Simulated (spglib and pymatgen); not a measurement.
Na2CrH2F8 structure problem

```
CELL_PARAMETERS angstrom
      3.71684    -4.02688     0.00000
      3.71684     4.02688     0.00000
     -2.25723     0.00000     5.00034
ATOMIC_POSITIONS crystal
  Na 0.26242 0.73758 0.50000
  Na 0.73758 0.26242 0.50000
  Cr 0.00000 0.00000 0.00000
  H  0.34607 0.34607 0.78214
  H  0.65393 0.65393 0.21786
  F  0.00170 0.67842 0.77935
  F  0.99830 0.32158 0.22065
  F  0.32158 0.99830 0.22065
  F  0.67842 0.00170 0.77935
  F  0.14357 0.14357 0.77775
  F  0.85643 0.85643 0.22225
  F  0.45987 0.45987 0.73501
  F  0.54013 0.54013 0.26499
```

Problem. Compute the reciprocal basis b1, b2, b3 (a_i·b_j = 2π δ_ij).

Solution. rows in 1/Å:
```
 0.8452  -0.7802   0.3816
 0.8452   0.7802   0.3816
 0.0000   0.0000   1.2566
```

Zone volume 1.657 Å⁻³.

Problem. Reduce the Γ-centred 9×9×9 Monkhorst–Pack mesh by symmetry and time reversal: how many points are left?

Solution. 205 of 729.

Coordinates from mp-973225 of the Materials Project (computed, not measured). By spglib and pymatgen, symprec 0.01 Å.
